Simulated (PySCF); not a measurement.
Gas-phase reaction: 3 SiHCl₃ + Si ⇌ 2 SiCl₃ + H₃SiSiCl₃

Method: PySCF energies (xtb for GFN2) plus ideal-gas RRHO corrections (1 bar). † marks an energy on the PBE0/def2-TZVP geometry and frequencies; other levels use their own. MP2 freezes the core. 6-31G* has spherical d functions here. Open shells (unrestricted): Si (multiplicity 3, electronic degeneracy 9), SiCl₃ (multiplicity 2); the rest are closed-shell singlets. GFN2 has no spin-polarisation term. Spin-orbit splitting is ignored; it lowers the true energy and changes the entropy of Si. B3LYP is the form with VWN-RPA correlation. H₃SiSiCl₃: computed as isolated molecules; such fragments, hydroxides, amides, oligomers or adducts are transient or little studied in the gas. MP2 isn't extrapolated to the basis-set limit; its ΔH°(298 K) is -44.8 kJ in def2-SVP and -64.5 kJ in def2-TZVPP. The harmonic model lacks anharmonicity and excited electronic states, which grow with temperature; levels with a mode under 35 cm⁻¹ are left out. Internal rotation in H₃SiSiCl₃ is treated as a harmonic vibration of one conformer, which makes the entropy rough.

| level | ΔE electronic, kJ | ΔH°(298 K), kJ | ΔS°(298 K), J/K | ΔG°(1400 K), kJ |
|---|---|---|---|---|
| B3LYP/6-31G* | -87 | -90 | -96 | 35 |
| GFN2-xTB | -68 | -69 | -85 | 44 |
| HF/6-31G* | -13 | -17 | -100 | 114 |
| HF/def2-TZVP† | -22 | -25 | -95 | 100 |
| M06-2X/def2-TZVP† | -94 | -97 | -95 | 28 |
| MP2/def2-TZVPP† | -61 | -64 | -95 | 60 |
| r2SCAN/def2-TZVP† | -122 | -125 | -95 | 0 |
| LDA/def2-TZVP† | -151 | -154 | -95 | -30 |
ΔH° is lowest at LDA/def2-TZVP† and highest at HF/6-31G*. No reference value is set beside these.
